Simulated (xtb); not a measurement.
pentachlorodisilane (HCl5Si2), singlet, from a rough starting geometry; GFN2-xTB (xtb).

The xtb input:
```
$ xtb mol.xyz --gfn 2 --opt vtight --json

# file mol.xyz
8

Cl     1.65576301    -1.92949661     0.81023516
Si     1.19647504    -0.19887055    -0.13866687
Cl     2.13627258     1.30729324     0.75897243
Si    -1.15004961     0.18794369    -0.05094863
Cl    -1.90230299     0.27582902     1.84189131
Cl    -1.59805539     1.91982850    -0.92771890
Cl    -2.15203039    -1.30131795    -0.91240058
H      1.68182222    -0.32054151    -1.48946627
```

What does xtb print? Leave out banner, timings and long lists.


```
   ID    Z sym.   atoms
    1   17 Cl     1, 3, 5-7
    2   14 Si     2, 4
    3    1 H      8

           -------------------------------------------------
          |                Calculation Setup                |
           -------------------------------------------------

           -------------------------------------------------
          |                 G F N 2 - x T B                 |
           -------------------------------------------------

          ...................................................
          :                      SETUP                      :
          :.................................................:
          :  # basis functions                  71          :
          :  # atomic orbitals                  64          :
          :  # shells                           22          :
          :  # electrons                        44          :
          :  max. iterations                   250          :
          :  Hamiltonian                  GFN2-xTB          :
          :  restarted?                      false          :
          :  GBSA solvation                  false          :
          :  PC potential                    false          :
          :  electronic temp.          300.0000000     K    :
          :  accuracy                    1.0000000          :
          :  -> integral cutoff          0.2500000E+02      :
          :  -> integral neglect         0.1000000E-07      :
          :  -> SCF convergence          0.1000000E-05 Eh   :
          :  -> wf. convergence          0.1000000E-03 e    :
          :  Broyden damping             0.4000000          :
          :  net charge                          0          :
          :  unpaired electrons                  0          :
          ...................................................

 iter      E             dE          RMSdq      gap      omega  full diag
   1    -26.8397917 -0.268398E+02  0.780E+00    5.03       0.0  T
   2    -26.9536746 -0.113883E+00  0.469E+00    4.24       1.0  T
   3    -26.9804477 -0.267731E-01  0.242E+00    4.60       1.0  T
   4    -26.9740446  0.640313E-02  0.180E+00    4.47       1.0  T
   5    -26.9818420 -0.779743E-02  0.125E+00    4.50       1.0  T
   6    -26.9841886 -0.234656E-02  0.753E-01    4.63       1.0  T
   7    -26.9863611 -0.217259E-02  0.114E-01    4.57       1.0  T
   8    -26.9863594  0.178110E-05  0.896E-02    4.57       1.0  T
   9    -26.9863725 -0.130993E-04  0.507E-02    4.56       1.0  T
  10    -26.9863810 -0.850447E-05  0.278E-02    4.56       1.3  T
  11    -26.9863836 -0.259997E-05  0.125E-02    4.57       2.8  T
  12    -26.9863836 -0.466593E-07  0.116E-02    4.57       3.1  T
  13    -26.9863841 -0.510627E-06  0.418E-03    4.57       8.5  T
  14    -26.9863842 -0.431462E-07  0.176E-03    4.57      20.1  T
  15    -26.9863842 -0.906353E-08  0.149E-03    4.57      23.8  T
  16    -26.9863842 -0.314239E-08  0.127E-03    4.57      27.9  T
  17    -26.9863842 -0.416360E-08  0.363E-04    4.57      97.4  T
  18    -26.9863842 -0.178435E-09  0.249E-04    4.57     142.0  T

   *** convergence criteria satisfied after 18 iterations ***

         :::::::::::::::::::::::::::::::::::::::::::::::::::::
         ::                     SUMMARY                     ::
         :::::::::::::::::::::::::::::::::::::::::::::::::::::
         :: total energy             -26.933218627416 Eh    ::
         :: gradient norm              0.028728076418 Eh/a0 ::
         :: HOMO-LUMO gap              4.566844438841 eV    ::
         ::.................................................::
         :: SCC energy               -26.986349972411 Eh    ::
         :: -> isotropic ES            0.044236870791 Eh    ::
         :: -> anisotropic ES         -0.000512660845 Eh    ::
         :: -> anisotropic XC         -0.000466217942 Eh    ::
         :: -> dispersion             -0.012426494080 Eh    ::
         :: repulsion energy           0.053131344995 Eh    ::
         :: add. restraining           0.000000000000 Eh    ::
         :: total charge              -0.000000000000 e     ::
         :::::::::::::::::::::::::::::::::::::::::::::::::::::

      -----------------------------------------------------------
     |                   =====================                   |
     |                        A N C O P T                        |
     |                   =====================                   |
     |               Approximate Normal Coordinate               |
     |                Rational Function Optimizer                |
      -----------------------------------------------------------
      -----------------------------------------------------------
     |                   =====================                   |
     |                        A N C O P T                        |
     |                   =====================                   |
     |               Approximate Normal Coordinate               |
     |                Rational Function Optimizer                |
      -----------------------------------------------------------

          ...................................................
          :                      SETUP                      :
          :.................................................:
          :   optimization level         verytight          :
          :   max. optcycles                   200          :
          :   ANC micro-cycles                  20          :
          :   degrees of freedom                18          :
          :.................................................:
          :   RF solver                   davidson          :
          :   write xtbopt.log                true          :
          :   linear?                        false          :
          :   energy convergence         0.1000000E-06 Eh   :
          :   grad. convergence          0.2000000E-03 Eh/α :
          :   maxmium RF displ.          1.0000000          :
[...]
 * total energy  :   -26.9332186 Eh     change       -0.1225935E-09 Eh
 * total energy  :   -26.9344906 Eh     change       -0.1271926E-02 Eh
 * total energy  :   -26.9347582 Eh     change       -0.2676123E-03 Eh
 * total energy  :   -26.9348390 Eh     change       -0.8081292E-04 Eh
 * total energy  :   -26.9348303 Eh     change        0.8697635E-05 Eh
 * total energy  :   -26.9348513 Eh     change       -0.2100918E-04 Eh
 * total energy  :   -26.9348491 Eh     change        0.2237626E-05 Eh
 * total energy  :   -26.9348544 Eh     change       -0.5354947E-05 Eh
 * total energy  :   -26.9348534 Eh     change        0.9701036E-06 Eh
 * total energy  :   -26.9348555 Eh     change       -0.2063935E-05 Eh
 * total energy  :   -26.9348554 Eh     change        0.7677803E-07 Eh
 * total energy  :   -26.9348555 Eh     change       -0.1167684E-06 Eh
 * total energy  :   -26.9348556 Eh     change       -0.1025736E-07 Eh
   *** GEOMETRY OPTIMIZATION CONVERGED AFTER 13 ITERATIONS ***
[...]

         :::::::::::::::::::::::::::::::::::::::::::::::::::::
         ::                     SUMMARY                     ::
         :::::::::::::::::::::::::::::::::::::::::::::::::::::
         :: total energy             -26.934855551506 Eh    ::
         :: gradient norm              0.000011787651 Eh/a0 ::
         :: HOMO-LUMO gap              4.611642010088 eV    ::
         ::.................................................::
         :: SCC energy               -26.984322817802 Eh    ::
         :: -> isotropic ES            0.044672784782 Eh    ::
         :: -> anisotropic ES         -0.000276754266 Eh    ::
         :: -> anisotropic XC         -0.000386939320 Eh    ::
         :: -> dispersion             -0.012398373756 Eh    ::
         :: repulsion energy           0.049467266297 Eh    ::
         :: add. restraining           0.000000000000 Eh    ::
         :: total charge              -0.000000000000 e     ::
         :::::::::::::::::::::::::::::::::::::::::::::::::::::

           -------------------------------------------------
          |                Property Printout                |
           -------------------------------------------------

    * Orbital Energies and Occupations

         #    Occupation            Energy/Eh            Energy/eV
      -------------------------------------------------------------
         1        2.0000           -1.0941588             -29.7736
       ...           ...                  ...                  ...
        10        2.0000           -0.4946083             -13.4590
        11        2.0000           -0.4930773             -13.4173
        12        2.0000           -0.4866863             -13.2434
        13        2.0000           -0.4697229             -12.7818
        14        2.0000           -0.4654031             -12.6643
        15        2.0000           -0.4647880             -12.6475
        16        2.0000           -0.4615373             -12.5591
        17        2.0000           -0.4566546             -12.4262
        18        2.0000           -0.4537112             -12.3461
        19        2.0000           -0.4534221             -12.3382
        20        2.0000           -0.4523896             -12.3101
        21        2.0000           -0.4503444             -12.2545
        22        2.0000           -0.4144435             -11.2776 (HOMO)
        23                         -0.2449688              -6.6659 (LUMO)
        24                         -0.2394834              -6.5167
        25                         -0.1975962              -5.3769
        26                         -0.1828045              -4.9744
        27                         -0.1755113              -4.7759
        28                         -0.1661116              -4.5201
        29                         -0.0972311              -2.6458
        30                         -0.0721906              -1.9644
        31                         -0.0663676              -1.8060
        32                         -0.0351585              -0.9567
        33                         -0.0302072              -0.8220
       ...                                ...                  ...
        64                          0.8001407              21.7729
      -------------------------------------------------------------
                  HL-Gap            0.1694747 Eh            4.6116 eV
             Fermi-level           -0.3297061 Eh           -8.9718 eV

     #   Z          covCN         q      C6AA      α(0)
     1  17 Cl       0.810    -0.185   104.852    15.664
     2  14 Si       3.463     0.465   103.162    19.750
     3  17 Cl       0.810    -0.185   104.854    15.665
     4  14 Si       3.347     0.495   112.914    21.228
     5  17 Cl       0.816    -0.172   104.446    15.634
     6  17 Cl       0.816    -0.195   105.204    15.691
     7  17 Cl       0.816    -0.196   105.215    15.692
     8   1 H        0.919    -0.027     3.581     2.960

 Mol. C6AA /au·bohr⁶  :       5392.152541
 Mol. C8AA /au·bohr⁸  :     259696.914882
 Mol. α(0) /au        :        122.283221

Wiberg/Mayer (AO) data.
largest (>0.10) Wiberg bond orders for each atom

 ---------------------------------------------------------------------------
     #   Z sym  total        # sym  WBO       # sym  WBO       # sym  WBO
 ---------------------------------------------------------------------------
     1  17 Cl   1.299 --     2 Si   1.188
     2  14 Si   4.070 --     1 Cl   1.188     3 Cl   1.188     8 H    0.877
                             4 Si   0.712
     3  17 Cl   1.299 --     2 Si   1.188
     4  14 Si   4.226 --     5 Cl   1.158     6 Cl   1.134     7 Cl   1.134
                             2 Si   0.712
     5  17 Cl   1.309 --     4 Si   1.158
     6  17 Cl   1.272 --     4 Si   1.134
     7  17 Cl   1.271 --     4 Si   1.134
     8   1 H    0.999 --     2 Si   0.877
 ---------------------------------------------------------------------------

Topologies differ in total number of bonds
Writing topology from bond orders to xtbtopo.mol

molecular dipole:
                 x           y           z       tot (Debye)
 q only:        0.530      -0.095      -0.476
   full:        0.229      -0.042      -0.322       1.009
molecular quadrupole (traceless):
                xx          xy          yy          xz          yz          zz
 q only:       -1.856       0.043      -1.175      -3.408       0.627       3.031
  q+dip:       -0.055      -0.489      -2.586      -3.461       0.641       2.641
   full:        0.458      -0.517      -2.297      -2.878       0.530       1.840

optimized geometry written to: xtbopt.xyz

           -------------------------------------------------
          | TOTAL ENERGY              -26.934855551506 Eh   |
          | GRADIENT NORM               0.000011787651 Eh/α |
          | HOMO-LUMO GAP               4.611642010088 eV   |
           -------------------------------------------------

normal termination of xtb
```
